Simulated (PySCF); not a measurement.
Gas-phase reaction: InH₂Cl + 2 HCl = InCl₃ + 2 H₂

Method: PySCF energies plus ideal-gas RRHO corrections (1 bar). † marks an energy on the PBE0/def2-TZVP geometry and frequencies; other levels use their own. CCSD(T) freezes the core. All species are closed-shell singlets. B3LYP is the form with VWN-RPA correlation. In: scalar-relativistic def2 core potential, no spin-orbit coupling. InH₂Cl: computed as isolated molecules; such fragments, hydroxides, amides, oligomers or adducts are transient or little studied in the gas. CCSD(T) isn't extrapolated to the basis-set limit; its ΔH°(298 K) is -173.1 kJ in def2-SVP and -169.6 kJ in def2-TZVPP. The harmonic model lacks anharmonicity and excited electronic states, which grow with temperature; levels with a mode under 35 cm⁻¹ are left out. Soft modes under 120 cm⁻¹ make the harmonic entropy rough for InCl₃.

ΔH° and ΔS° at 298 K: B3LYP/def2-TZVP† -171 kJ, -48 J/K; CCSD(T)/def2-TZVPP† -170 kJ, -48 J/K; M06-2X/def2-TZVP† -210 kJ, -48 J/K; PBE/def2-SVP -171 kJ, -46 J/K.

Question: With the heat capacities included, give log10 K (1 bar) at 500, 600, 800, 1400, 1800 K from B3LYP/def2-TZVP†, CCSD(T)/def2-TZVPP†, M06-2X/def2-TZVP†, PBE/def2-SVP.

Answer: 
```
T (K)  B3LYP/def2-TZVP†  CCSD(T)/def2-TZVPP†  M06-2X/def2-TZVP†  PBE/def2-SVP
-----  ----------------  -------------------  -----------------  ------------
500                15.4                 15.3               19.5          15.6
600                12.6                 12.5               16.0          12.7
800                 9.0                  8.9               11.5           9.1
1400                4.5                  4.4                5.9           4.6
1800                3.1                  3.1                4.3           3.2
```
